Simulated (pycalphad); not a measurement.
An equivalent pycalphad script:

```python
from pycalphad import Database, equilibrium, calculate, variables as v
import numpy as np
db = Database('COST507.tdb')
comps = ['CR', 'ZN', 'VA']
phases = ['BCC_A2', 'CRZN13', 'CRZN17', 'HCP_ZN', 'LIQUID']
eq = equilibrium(db, comps, phases, {v.X('ZN'): 0.0022, v.T: np.arange(1450, 349, -25), v.P: 101325, v.N: 1}, output=['HM', 'SM'])
```

CALPHAD calculation (pycalphad, COST 507 light-alloy database (1999)), 1 atm. No gas phase is included, though pure Zn would boil below 1177 °C. The database dates from 1999; later assessments differ in places, in temperatures and in the compounds included. Amounts are mole fractions of atoms. Kinetics are ignored, which matters at the lower temperatures.

Results at three of the temperatures:

```
T = 775.00 K, P = 101325 Pa, N = 1 mol of atoms
G = -24951 J/mol, H = 12611 J/mol, S = 48.47 J/(mol K)  (SER reference)
chemical potentials (J/mol): Cr -24917, Zn -40195
phase             fraction      x(Cr)      x(Zn)
BCC_A2              0.9978     1.0000   4.98e-05
LIQUID              0.0022     0.0042     0.9958
```

```
T = 600.00 K, P = 101325 Pa, N = 1 mol of atoms
G = -17077 J/mol, H = 7707 J/mol, S = 41.31 J/(mol K)  (SER reference)
chemical potentials (J/mol): Cr -17051, Zn -28817
phase             fraction      x(Cr)      x(Zn)
BCC_A2              0.9977     1.0000   4.32e-05
CRZN13              0.0023     0.0714     0.9286
```

```
T = 525.00 K, P = 101325 Pa, N = 1 mol of atoms
G = -14111 J/mol, H = 5704 J/mol, S = 37.74 J/(mol K)  (SER reference)
chemical potentials (J/mol): Cr -14088, Zn -24434
phase             fraction      x(Cr)      x(Zn)
BCC_A2              0.9977     1.0000   3.89e-05
CRZN13              0.0023     0.0714     0.9286
```

Changes of the phase set, refined by bisection:

| T (°C) | phases above | phases below |
|---|---|---|
| 490.5 | bcc + liquid | bcc + CRZN13 |

Database names, with the compositions (at.%) that they take in these runs: CRZN13: Zn 93 Cr 7. BCC_A2 is bcc.
